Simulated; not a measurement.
Potential energy curve for PH, triplet.

Computed with: CASSCF(6,5)/cc-pVDZ.

The active space was taken from AVAS on the full valence shells. The lowest solution found at each distance is kept, so the active orbitals can change their character along the curve. Natural occupation numbers of the active orbitals:

| R / Å | occupations |
|---|---|
| 1.08 | 1.99 1.98 1.00 1.00 0.03 |
| 1.14 | 1.99 1.98 1.00 1.00 0.03 |
| 1.21 | 1.99 1.98 1.00 1.00 0.03 |
| 1.27 | 1.99 1.98 1.00 1.00 0.03 |
| 1.34 | 1.99 1.98 1.00 1.00 0.03 |
| 1.37 | 1.99 1.98 1.00 1.00 0.03 |
| 1.43 | 1.99 1.97 1.00 1.00 0.03 |
| 1.48 | 1.99 1.97 1.00 1.00 0.04 |
| 1.52 | 1.99 1.97 1.00 1.00 0.04 |
| 1.54 | 1.99 1.96 1.00 1.00 0.04 |
| 1.63 | 1.99 1.95 1.00 1.00 0.05 |
| 1.75 | 2.00 1.93 1.00 1.00 0.07 |
| 1.91 | 2.00 1.89 1.00 1.00 0.11 |
| 2.11 | 2.00 1.82 1.00 1.00 0.18 |
| 2.37 | 2.00 1.68 1.00 1.00 0.32 |
| 2.58 | 2.00 1.54 1.00 1.00 0.46 |
| 2.86 | 2.00 1.37 1.00 1.00 0.63 |
| 3.10 | 2.00 1.26 1.00 1.00 0.74 |
| 3.50 | 2.00 1.15 1.00 1.00 0.85 |
| 3.85 | 2.00 1.09 1.00 1.00 0.91 |
| 4.30 | 2.00 1.05 1.00 1.00 0.95 |
| 4.96 | 2.00 1.02 1.00 1.00 0.98 |
| 5.60 | 2.00 1.01 1.00 1.00 0.99 |
